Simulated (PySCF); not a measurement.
Gas-phase reaction: 2 InF + 3 HCl + InCl₃ ⇌ 3 InHCl₂ + F₂

Computed with PySCF and rigid-rotor harmonic-oscillator thermochemistry at 1 bar. † marks an energy on the PBE0/def2-TZVP geometry and frequencies; other levels use their own. MP2 and CCSD(T) freeze the core. All species are closed-shell singlets. B3LYP is the form with VWN-RPA correlation. In: scalar-relativistic def2 core potential, no spin-orbit coupling. InHCl₂: computed as isolated molecules; such fragments, hydroxides, amides, oligomers or adducts are transient or little studied in the gas. MP2 isn't extrapolated to the basis-set limit. CCSD(T) isn't extrapolated to the basis-set limit.

```json
[
 {"level": "B3LYP/def2-TZVP†", "ΔH°(298 K), kJ": "510"},
 {"level": "BLYP/def2-TZVP†", "ΔH°(298 K), kJ": "528"},
 {"level": "CCSD(T)/def2-SVP†", "ΔH°(298 K), kJ": "450"},
 {"level": "CCSD(T)/def2-TZVPP†", "ΔH°(298 K), kJ": "___"},
 {"level": "HF/def2-TZVP†", "ΔH°(298 K), kJ": "___"},
 {"level": "M06-2X/def2-TZVP†", "ΔH°(298 K), kJ": "___"},
 {"level": "MP2/def2-SVP†", "ΔH°(298 K), kJ": "454"},
 {"level": "PBE/def2-SVP", "ΔH°(298 K), kJ": "___"},
 {"level": "PBE/def2-TZVP†", "ΔH°(298 K), kJ": "469"},
 {"level": "PBE0/def2-QZVP†", "ΔH°(298 K), kJ": "470"},
 {"level": "PBE0/def2-TZVP", "ΔH°(298 K), kJ": "454"}
]
```

Question: What belongs in the gaps?

Answer: 
- CCSD(T)/def2-TZVPP†, ΔH°(298 K), kJ: 471
- HF/def2-TZVP†, ΔH°(298 K), kJ: 478
- M06-2X/def2-TZVP†, ΔH°(298 K), kJ: 460
- PBE/def2-SVP, ΔH°(298 K), kJ: 427
